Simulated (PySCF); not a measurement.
Gas-phase reaction: HPO2 → PO2 + H

Computed with PySCF and rigid-rotor harmonic-oscillator thermochemistry at 1 bar. † marks an energy on the PBE0/def2-TZVP geometry and frequencies; other levels use their own. Open shells (unrestricted): PO2 (multiplicity 2), H (multiplicity 2); the rest are closed-shell singlets. HPO2: computed as isolated molecules; such fragments, hydroxides, amides, oligomers or adducts are transient or little studied in the gas. The harmonic model lacks anharmonicity and excited electronic states, which grow with temperature; levels with a mode under 35 cm⁻¹ are left out. Internal rotation in HPO2 is treated as a harmonic vibration of one conformer, which makes the entropy rough.

| level | ΔE electronic, kJ | ΔH°(298 K), kJ | ΔS°(298 K), J/K | ΔG°(1800 K), kJ |
|---|---|---|---|---|
| BLYP/def2-TZVP† | 379 | 355 | 108 | 148 |
| M06-2X/def2-TZVP† | 422 | 398 | 108 | 192 |
| PBE/def2-SVP | 388 | 365 | 108 | 159 |
| PBE0/def2-QZVP† | 398 | 374 | 108 | 168 |
| PBE0/def2-SVP† | 410 | 386 | 108 | 180 |
| ωB97M-V/def2-TZVP† | 422 | 397 | 108 | 191 |
ΔH° is lowest at BLYP/def2-TZVP† and highest at M06-2X/def2-TZVP†. No reference value is set beside these.
